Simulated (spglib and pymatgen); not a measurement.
Space group P4₂/mnm (No. 136); a = b = 4.580 Å, c = 9.094 Å, α = β = γ = 90.00°

| atom | site | symmetry | x | y | z |
|---|---|---|---|---|---|
| Li | 4e | 2.mm | 0.0000 | 0.0000 | 0.1684 |
| Ru | 2b | m.mm | 0.0000 | 0.0000 | 0.5000 |
| F | 4f | m.2m | 0.2071 | 0.2071 | 0.0000 |
| F | 8j | ..m | 0.1970 | 0.1970 | 0.3379 |

All F atoms are moved by 0.15 Å along [100], the rest is kept.

Problem. What space group results, and how do the sites split?

Solution. Orthorhombic, point group mm2 (order 4, from 16), Pearson symbol oP18. (No energy is implied.) Sites in one of the equivalent settings:

Space group Pmn2₁ (No. 31); a = 9.0937 Å, b = 4.5796 Å, c = 4.5796 Å, α = 90.00°, β = 90.00°, γ = 90.00°

```
atom  site  symmetry       x       y       z
----  ----  --------  ------  ------  ------
Li      4b         1  0.1684  0.7500  0.0000
Ru      2a       m..  0.0000  0.2500  0.5000
F       2a       m..  0.5000  0.4571  0.3256
F       2a       m..  0.0000  0.9571  0.2399
F       4b         1  0.1621  0.4470  0.3358
F       4b         1  0.1621  0.0530  0.7297
```

The structure is the DFT-relaxed one (GGA, GGA+U or r2SCAN) of Materials Project entry mp-976955. By spglib and pymatgen, symprec 0.01 Å.
